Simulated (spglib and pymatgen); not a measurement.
**Rb₂NiF₆: a form to analyse**

```yaml
crystal:
  lattice:
    - [0.00000, 4.17957, 4.17957]
    - [4.17957, 0.00000, 4.17957]
    - [4.17957, 4.17957, 0.00000]
  atoms:
    - { symbol: Rb, position: [0.75000, 0.75000, 0.75000] }
    - { symbol: Rb, position: [0.25000, 0.25000, 0.25000] }
    - { symbol: Ni, position: [0.00000, 0.00000, 0.00000] }
    - { symbol: F, position: [0.78635, 0.21365, 0.78635] }
    - { symbol: F, position: [0.21365, 0.78635, 0.21365] }
    - { symbol: F, position: [0.78635, 0.21365, 0.21365] }
    - { symbol: F, position: [0.21365, 0.78635, 0.78635] }
    - { symbol: F, position: [0.78635, 0.78635, 0.21365] }
    - { symbol: F, position: [0.21365, 0.21365, 0.78635] }
```

Problem. Compute the reciprocal basis b1, b2, b3 (a_i·b_j = 2π δ_ij).

Solution. rows in 1/Å:
```
-0.7517   0.7517   0.7517
 0.7517  -0.7517   0.7517
 0.7517   0.7517  -0.7517
```

Zone volume 1.699 Å⁻³.

Problem. How many irreducible k-points remain of a Γ-centred 8×8×8 mesh, with time reversal?

Solution. 29 of 512.

The structure is the DFT-relaxed one (GGA, GGA+U or r2SCAN) of Materials Project entry mp-556417. Worked out with spglib and pymatgen to 0.01 Å.
